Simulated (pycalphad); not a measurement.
Computed with pycalphad from the COST 507 light-alloy database (1999), at 1 atm. The database dates from 1999; later assessments differ in places, in temperatures and in the compounds included. Amounts are mole fractions of atoms.

**Question.** Compare equilibrium and Scheil-Gulliver solidification of Al-14.67Sn-2.6Zn (at.%).

**Answer.** Both start at the liquidus, 870 K. In full equilibrium the last liquid goes at 483 K (range 387 K), and at 475 K the alloy holds fcc + bct (Sn). With no diffusion in the solid (Scheil-Gulliver, steps of 2 K) the liquid lasts to an invariant point at 471 K (range 399 K), where the last 0.12 of it freezes; the solid then holds fcc 0.84, bct (Sn) 0.15, hcp (Zn) 0.02.

```tsv
last step ahead of the change, T (K)	liquid left there	liquid composition there (at.%)	solids forming below it
870	1.00	14.7 Sn, 2.6 Zn	fcc
478	0.16	88.9 Sn, 9.8 Zn	bct (Sn) + fcc
471	0.12	85.4 Sn, 13.4 Zn	bct (Sn) + fcc + hcp (Zn)
```
Solids once formed stay as they are in this model, so peritectic reactions do not proceed; the changes are located to one step.
